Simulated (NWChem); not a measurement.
Molecule: hexafluoroisopropanol (C$_{3}$H$_{2}$F$_{6}$O); SMILES OC(C(F)(F)F)C(F)(F)F

```xyz
12

O      1.8746    -0.0760    -0.0470
C      0.5561    -0.0145    -0.5072
C     -0.1468    -1.3005    -0.0388
F      0.4123    -2.3679    -0.6416
F     -0.0540    -1.4710     1.2889
F     -1.4553    -1.2656    -0.3758
C     -0.1377     1.2749    -0.0208
F     -1.3106     1.4791    -0.6453
F      0.6823     2.3234    -0.3222
F     -0.3465     1.2916     1.3044
H      2.3126     0.7540    -0.3136
H      0.4658    -0.0053    -1.6214
```
Atoms are numbered in this order, from 1.

Computed with NWChem. Coordinates come from a PBE-D3(BJ)/def2-SVP optimisation. No frequency run checked for a minimum. Level: B3LYP/def2-SVP with SMD (1 M gas to 1 M solution), gas-phase geometry.

```tsv
solvent	dielectric constant	solvation free energy (kcal/mol)	cavity-dispersion-structure term (kcal/mol)	dipole in solution (D)
water	78.4	-2.8	5.6	3.06
tetrahydrofuran	7.43	-3.7	1.0	2.84
cyclohexanone	15.6	-3.6	1.5	…
1-propanol	20.5	-5.8	1.9	3.02
n-hexane	1.88	-1.9	0.5	2.59
ethyl acetate	5.99	-3.8	0.7	2.81
ethanol	24.9	-6.0	1.8	3.03
```

Task: What belongs in the gaps?

Result: 
- cyclohexanone, dipole in solution (D): 2.88
